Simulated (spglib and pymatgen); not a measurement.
An unreduced description of a crystal follows.

```xyz
12
Lattice="-7.6954 -1.3437 1.8877 -0.2968 -3.3545 -3.5980 9.0472 -0.0230 2.6500" Properties=species:S:1:pos:R:3 pbc="T T T"
Fe     0.5141    -2.6782     1.4947
Fe     4.4905    -3.3775     0.0995
Fe    -0.1744    -1.9820    -0.8166
Fe     0.6597    -1.0324     3.2600
Fe    -3.8934    -4.0250    -0.3242
Fe    -3.7422    -2.3164     1.5085
Hf    -1.7481    -3.9285    -2.2471
Hf     1.1175    -3.4281    -2.9500
Hf     6.0643    -1.4311     1.5300
Hf     3.1987    -1.9315     2.2329
Si     2.1580    -2.6798    -0.3585
Si    -1.6897    -3.3516     0.5853
```

**Question.** Determine the space group and list the independent atoms.

**Answer.** Hexagonal, point group 6/mmm, Pearson symbol hP12; the primitive cell holds 12 atoms. Sites, in one of the equivalent choices of origin:

Space group P6₃/mmc (No. 194); a = 4.9281 Å, b = 4.9281 Å, c = 8.0367 Å, α = 90.00°, β = 90.00°, γ = 120.00°

```tsv
atom	site	symmetry	x	y	z
Hf	4f	3m.	0.3333	0.6667	0.0638
Fe	6h	mm2	0.3396	0.1698	0.2500
Si	2a	-3m.	0.0000	0.0000	0.0000
```

The structure is the DFT-relaxed one (GGA, GGA+U or r2SCAN) of Materials Project entry mp-1223824. (spglib and pymatgen; tolerance 0.01 Å.)
